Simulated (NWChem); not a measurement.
|  | SMILES | formula | geometry optimised at |
|---|---|---|---|
| A | [Mo]([SH])([OH])(=[S])=[S] | MoH2S3O | PBE0/def2-SVP |
| B | [Cl][Zr]([Cl])([F])[Cl] | ZrCl3F | PBE0/def2-SVP |
| C | FC1CC1 | C3H5F | PBE-D3(BJ)/def2-SVP |
| D | Cl[Si@H](O)F | SiH2OClF | PBE0/def2-SVP |

Task: Rank by dipole moment, lowest first, as NWChem gives it at SCAN/def2-SVP; def2 core potentials past Kr. Flexible species stand in one conformer each, which need not be the lowest.

Result: B (0.09 D), D (1.23 D), C (1.62 D), A (2.37 D)
